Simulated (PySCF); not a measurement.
Gas-phase reaction: 2 SbCl3 + 3 F2 ⇌ 2 SbF3 + 3 Cl2

Computed with PySCF and rigid-rotor harmonic-oscillator thermochemistry at 1 bar. † marks an energy on the PBE0/def2-TZVP geometry and frequencies; other levels use their own. MP2 and CCSD(T) freeze the core. All species are closed-shell singlets. Sb: scalar-relativistic def2 core potential, no spin-orbit coupling. MP2 isn't extrapolated to the basis-set limit. CCSD(T) isn't extrapolated to the basis-set limit.

CCSD(T)/def2-SVP† gives ΔH°(298 K) = -877 kJ.

Q: What do MP2/def2-TZVPP†, PBE/def2-SVP, PBE/def2-TZVP† give?

A: MP2/def2-TZVPP†: -1041 kJ; PBE/def2-SVP: -809 kJ; PBE/def2-TZVP†: -962 kJ. For scale, ΔH°(298 K) is -877 kJ at this level, -1019 kJ at ωB97M-V/def2-TZVP†, and runs from -1099 to -809 kJ over the 18 levels computed.
